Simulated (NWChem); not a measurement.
```csv
,SMILES,formula,geometry optimised at
A,CC1=N[SiH2]O1,C2H5NOSi,B3LYP/6-31G* (spherical d)
B,O=C1CC(=O)C1,C4H4O2,B3LYP/6-31G* (spherical d)
C,C[Si@@H]1N=CO1,C2H5NOSi,B3LYP/6-31G* (spherical d)
D,C1=NC[SiH2]O1,C2H5NOSi,B3LYP/6-31G* (spherical d)
```

Q: Rank by dipole moment, lowest first, as NWChem gives it at PBE/def2-TZVP. Flexible species stand in one conformer each, which need not be the lowest.

A: B (0.00 D), A (0.93 D), D (1.39 D), C (1.98 D)
